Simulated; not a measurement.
Defect: interstitial Na in amorphous Si27O24N20 (a melt-quenched model of 71 atoms), charge state +1. The step: one Na atom jumps by itself; the atom moves 2.66 Å along (-0.17, 0.11, 0.18) of the unit cell; the moving atom starts with neighbours O at 2.32, O at 2.57, O at 2.66, O at 2.93, O at 3.01 Å and ends with N at 3.12; 2 O at 2.41, O at 2.46; Si at 2.96, Si at 3.09 Å. A PBE band (plane-wave PAW, the Γ point alone, 71 host sites, 32 SCF runs with any check of the saddle's order, static, no finite-size correction) gives a forward barrier of 0.22 eV. The saddle point's order was not checked. The charge state is imposed; whether it is stable for some Fermi level was not computed. Sites that were not tried may lie lower.

Single points at the band's start and saddle point can refine it. Rough cost of one point, in units of the band's mean SCF on the same machine:

| Level | Cost of one point |
|---|---|
| PBE, a 2×2×2 k-point mesh shifted by half a step | about 6 |
| r2SCAN at 500 eV, the Γ point alone | about 3 |

Problem. Which of these move the barrier by more than 0.1 eV, and how far does each move it?

Solution. Not one does. PBE, a 2×2×2 k-point mesh shifted by half a step: 0.00 eV; r2SCAN at 500 eV, the Γ point alone: -0.02 eV. Each functional is compared with PBE at the same k-points.

The program is an electronic-structure code.
